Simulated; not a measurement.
Input file for the program: FCI/def2-TZVPP on NaH, a point of a bond scan (R = 6.022 Å).

Input for the program:
```yaml
crystal:
  periodic: [false, false, false]
  atoms:
    - {symbol: Na, position_ang: [-0.00000000, -0.00000000, -0.15682912]}
    - {symbol: H, position_ang: [0.00000000, 0.00000000, 5.86540902]}
basis:
  gaussian:
    orbitals: def2-TZVPP
magnetization: {spin_polarized: false}
correlation: {method: fci, electrons: outside_noble_gas}
```

It printed:

```
WARN dft: RAYON_NUM_THREADS=2 ignored (pool sized by the plan → 2); use --threads N
Functional definition: HF
integrals: 0.02 GiB planned
543 factors; integrals over basis functions are off by at most 1.7e-7 eV
mean field: 0.07 GiB planned
mean field evaluation 1: about -4413.9189 eV, gradient 8.9e0 eV
mean field evaluation 2: about -4413.9189 eV, gradient 8.9e0 eV
mean field evaluation 4: about -4413.9622 eV, gradient 9.0e0 eV
mean field evaluation 8: about -4414.9524 eV, gradient 2.0e0 eV
mean field evaluation 16: about -4415.0747 eV, gradient 2.2e-2 eV
mean field -4415.07467801 eV, -162.2510017716 hartree, gradient 1.2e-6 eV, S^2 0.000000; 0 other end points of the search recorded, 0 dependent functions left out; unrestricted orbitals would lower it
mean field evaluation 32: about -4417.8144 eV, gradient 2.0e-3 eV
unrestricted determinant -4417.81437583 eV, -162.3516838096 hartree, S^2 0.9994
5 core orbitals not correlated
reference -4415.07467801 eV, -162.2510017716 hartree; 1, 1 occupied and 40, 40 virtual orbitals, 543 factors
configuration interaction: 0.08 GiB planned
state -4417.81356281 eV, -162.3516539318 hartree
WARN: the method's energy lies above the unrestricted determinant's, so it is not that of the lowest state
Total energy: -4417.81356281 eV, -162.3516539318 hartree
```

The run converged.

Warnings raised: above unrestricted.

Cost: about 0.7 core-seconds (a rough figure).
